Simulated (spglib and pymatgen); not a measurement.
Film: Ba(ZnP)2, I4/mmm (No. 139), a = b = 4.0149 Å, c = 13.3003 Å, α = β = γ = 90.00°.

Substrate: AlN, P6₃mc (No. 186), a = b = 3.1286 Å, c = 5.0170 Å, α = β = 90.00°, γ = 120.00°; face (001).

### Question
How well do low-index faces of Ba(ZnP)2 match AlN (001)? Give a small common cell within about 3 % in length and 1 % in angle.

### Answer
Several could match; the one computed here: lattice matching after Zur and McGill, cells up to 250 Å², about 3 % in length and 1 % in angle, strain as put on the film; geometry alone, chemistry at the interface ignored.

```
film face  film meshes  substrate meshes  area (Å²)  side 1 (Å)  side 2 (Å)  angle (°)  strain 1 (%)  strain 2 (%)
---------  -----------  ----------------  ---------  ----------  ----------  ---------  ------------  ------------
(001)               14                27      228.9       11.28       20.52       81.5          -0.7          +2.2
(100)             none                 –          –           –           –          –             –             –
(110)                6                27      228.9       11.28       20.52       81.5          -0.7          +1.8
(101)                6                20      169.5       12.51       14.34       70.9          +2.5          -0.9
```

AlN: Coordinates from mp-661 of the Materials Project (computed, not measured).

The structure is the DFT-relaxed one (GGA, GGA+U or r2SCAN) of Materials Project entry mp-7426. (spglib and pymatgen; tolerance 0.01 Å.)
